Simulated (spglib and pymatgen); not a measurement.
Simulated powder pattern, Cu Kα, λ = 1.54184 Å (kinematic, ideal powder, no thermal factors, no anomalous dispersion; the 14 strongest lines at most, above 1 %, up to 2θ = 90°):

| 2θ (°) | I/Imax (%) |
|---|---|
| 20.38 | 43 |
| 33.58 | 9.7 |
| 39.59 | 100 |
| 41.43 | 66 |
| 48.22 | 19 |
| 52.86 | 11 |
| 60.03 | 3.6 |
| 64.09 | 33 |
| 70.57 | 32 |
| 74.33 | 8.7 |
| 80.46 | 1.5 |
| 84.08 | 12 |
| 85.28 | 27 |

Task: Which structure gives this pattern?
A) YIr2, Fd-3m, origin choice 1 (No. 227), a = b = c = 7.5495 Å, α = β = γ = 90.00°
B) Y5Ir3, P6₃/mcm (No. 193), a = b = 8.3500 Å, c = 6.2488 Å, α = β = 90.00°, γ = 120.00°
C) YSi, Cmcm (No. 63), a = 4.2866 Å, b = 10.5676 Å, c = 3.8337 Å, α = β = γ = 90.00°
D) YIr3, R-3m, hexagonal axes (No. 166), a = b = 5.2842 Å, c = 26.2386 Å, α = β = 90.00°, γ = 120.00°

Result: A, YIr2, Fd-3m, origin choice 1 (No. 227), a = b = c = 7.5495 Å, α = β = γ = 90.00°

Other candidates: YSi, DFT-relaxed, Materials Project mp-9972; YIr3, DFT-relaxed, Materials Project mp-1095497; Y5Ir3, DFT-relaxed, Materials Project mp-1189119.

The structure is the DFT-relaxed one (GGA, GGA+U or r2SCAN) of Materials Project entry mp-2762. Worked out with spglib and pymatgen to 0.01 Å.
